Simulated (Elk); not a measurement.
```
RbCl
1.0
    0.00000     3.20808     3.20808
    3.20808     0.00000     3.20808
    3.20808     3.20808     0.00000
Rb Cl
1 1
Direct
  0.00764   0.00764   0.99236
  0.50000   0.50000   0.50000
```

Level of theory: PBE, all-electron FP-LAPW, Elk's shipped species files, LAPW+lo basis (Elk 10.2.4).

The set-up and first iterations of an Elk log for RbCl (I4mm, 2 atoms in the cell):

```
│ Elk code version 10.2.4 │

All units are atomic (Hartree, Bohr, etc.)

│ Ground-state run starting from atomic densities │

Lattice vectors :
   0.000000000       6.062390697       6.062390697
   6.062390697       0.000000000       6.062390697
   6.062390697       6.062390697       0.000000000

Unit cell volume      :    445.6170099
Brillouin zone volume :   0.5566444007

Muffin-tin inner radius fraction :   0.1000000000E-01

Nuclei treated as point charges

Species :    1 (Rb)
 parameters loaded from : Rb.in
 name : rubidium
 nuclear charge    :   -37.00000000
 electronic charge :    37.00000000
 atomic mass :    155798.2684
 muffin-tin radius :    2.600000000
 number of radial points in muffin-tin :    597
 atomic positions (lattice), magnetic fields (Cartesian) :
   1 :   0.00000000  0.00000000  0.00000000    0.00000000  0.00000000  0.00000000

Species :    2 (Cl)
 parameters loaded from : Cl.in
 name : chlorine
   [... lines left out ...]
 using average radius
Maximum |G+k| for APW functions       :    4.133333333
Maximum (1/2)|G+k|²                   :    8.542222222
Maximum |G| for potential and density :    16.00000000
 potential will be trimmed for |G| > 2 gkmax
Constant for pseudocharge density :   10
Radial integration step length :    4

G-vector grid sizes :     45    45    45
Number of G-vectors :    30827

Maximum angular momentum used for
 APW functions                      :    8
 outer part of muffin-tin           :    6
 inner part of muffin-tin           :    1

Total nuclear charge    :   -54.00000000
Total core charge       :    38.00000000
Total valence charge    :    16.00000000
Total excess charge     :    0.000000000
Total electronic charge :    54.00000000

Effective Wigner radius, rₛ :    1.253602348

Number of empty states         :    8
Total number of valence states :   16
Total number of core states    :   38

Total number of local-orbitals :   13

Exchange-correlation functional :     20     0     0
 Perdew-Burke-Ernzerhof, Phys. Rev. Lett. 77, 3865 (1996)
 gradient requirement :    1
 generalised gradient approximation (GGA)

Smearing type :    3
 Fermi-Dirac
Smearing width :   0.3674930000E-03
Effective electronic temperature (K) :    116.0451112

Mixing type :    3
 Broyden mixing, J. Phys. A: Math. Gen. 17, L317 (1984)

Kohn-Sham potential initialised from atomic data
│ Self-consistent loop started │
│ Loop number : 1 │
 total energy                :     -69417.3482843
│ Loop number : 2 │
 total energy                :     -3295.19478663
RMS change in Kohn-Sham potential (target) :    7.495191053     (  0.1000000000E-05)
Absolute change in total energy (target)   :    66122.15350     (  0.1000000000E-03)
│ Loop number : 3 │
 total energy                :     -3194.86662888
RMS change in Kohn-Sham potential (target) :    17.91599072     (  0.1000000000E-05)
Absolute change in total energy (target)   :    16630.86653     (  0.1000000000E-03)
│ Loop number : 4 │
 total energy                :     -3188.92119032
RMS change in Kohn-Sham potential (target) :    19.44366986     (  0.1000000000E-05)
Absolute change in total energy (target)   :    4163.662072     (  0.1000000000E-03)
│ Loop number : 5 │
 total energy                :     -3169.35564004
RMS change in Kohn-Sham potential (target) :    6.128282950     (  0.1000000000E-05)
Absolute change in total energy (target)   :    1060.481068     (  0.1000000000E-03)
│ Loop number : 6 │
 total energy                :     -3099.67062440
RMS change in Kohn-Sham potential (target) :    6.740915872     (  0.1000000000E-05)
Absolute change in total energy (target)   :    334.8052827     (  0.1000000000E-03)
│ Loop number : 7 │
 total energy                :     -3083.85896989
RMS change in Kohn-Sham potential (target) :    6.771445550     (  0.1000000000E-05)
   [... lines left out ...]
```

Q: Will this run converge, and how will it end?

A: The run ended unconverged after 200 iterations. It gives no final result for the task that was set. The log goes on:

```
Absolute change in total energy (target)   :    9.671083093     (  0.1000000000E-03)
│ Loop number : 134 │
 total energy                :     -15661.5519811
   [... lines left out ...]
RMS change in Kohn-Sham potential (target) :    13.84521862     (  0.1000000000E-05)
Absolute change in total energy (target)   :    734.7550035     (  0.1000000000E-03)
│ Loop number : 198 │
 total energy                :     -3566.63520032
RMS change in Kohn-Sham potential (target) :    12.45833811     (  0.1000000000E-05)
Absolute change in total energy (target)   :    570.1365951     (  0.1000000000E-03)
│ Loop number : 199 │
 total energy                :     -5398.11427407
RMS change in Kohn-Sham potential (target) :    39.84263696     (  0.1000000000E-05)
Absolute change in total energy (target)   :    1974.013223     (  0.1000000000E-03)
│ Loop number : 200 │
Reached self-consistent loops maximum

Energies :
 Fermi                       :      1.32250719417
 total energy                :     -12170.7641984

Density of states at Fermi energy :    2306.836173
 (states/Hartree/unit cell)

Estimated indirect band gap :   0.3245279223E-03
 from k-point      5 to k-point      8
Estimated direct band gap   :   0.5151886181E-03
 at k-point      8

Charges :
 core                        :    38.00000000
 valence                     :    16.00000000
 interstitial                :    1.193691926
 muffin-tins (core leakage)
  species :    1 (Rb)
   atom    1                 :    36.12288883     (  0.1251565407E-03)
  species :    2 (Cl)
   atom    1                 :    16.68341925     (  0.1776576929E-04)
 total in muffin-tins        :    52.80630807
 total calculated charge     :    53.95023969
 total charge                :    54.00000000
 error                       :   0.4976030749E-01

│ Self-consistent loop stopped │
```

The starting cell has typed, rounded lattice constants, without a prior relaxation at this level. Its lattice was rescaled by up to half a per cent. One atom was moved a little off its site on purpose. For this run, on top of that: lattice scaled by 0.98. Values depend on the basis (sphere radii, cutoffs, local orbitals), which need not be converged.

The run was DFT, PBE, all-electron FP-LAPW, Elk's shipped species files, LAPW+lo basis. Main settings of its input:

- xctype: 20
- rgkmax: 9.92
- stype: 3
- swidth: 0.000367493 Ha
- ngridk: 3 3 3
- gmaxvr: 16 1/bohr
- nxoapwlo: 1
